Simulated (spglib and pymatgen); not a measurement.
## Sr2CoClO3: a form to analyse

A powder of Sr2CoClO3 is tetragonal.

Simulated powder pattern, Cu Kα1, λ = 1.54056 Å (kinematic, ideal powder, no thermal factors, no anomalous dispersion; the 18 strongest lines at most, above 1 %, up to 2θ = 90°):

| 2θ (°) | I/Imax (%) |
|---|---|
| 5.90 | 30 |
| 11.82 | 26 |
| 29.14 | 24 |
| 32.61 | 82 |
| 33.25 | 100 |
| 37.94 | 19 |
| 40.76 | 22 |
| 42.25 | 10 |
| 46.79 | 45 |
| 54.37 | 9.6 |
| 54.42 | 11 |
| 56.08 | 8.5 |
| 58.60 | 37 |
| 61.76 | 8.2 |
| 64.86 | 10.0 |
| 68.33 | 13 |
| 74.55 | 8.9 |
| 77.79 | 13 |

### Question
What lattice and cell parameters give these lines?

### Answer
Centring P, a = 3.8795 Å, b = 3.8795 Å, c = 14.9603 Å, α = 90.00°, β = 90.00°, γ = 90.00°. Lines: 5.90° (001), 11.82° (002), 29.14° (103), 32.61° (110), 33.25° (104), 37.94° (105), 40.76° (114), 42.25° (007), 46.79° (200), 54.37° (117), 54.42° (108), 56.08° (213), 58.60° (214), 61.76° (215), 64.86° (207), 68.33° (220), 74.55° (218), 77.79° (310). The structure behind the pattern has space group P4/nmm, origin choice 1 (No. 129); the lines alone need not fix it.

Coordinates from mp-23115 of the Materials Project (computed, not measured). Analysis: spglib and pymatgen, 0.01 Å.
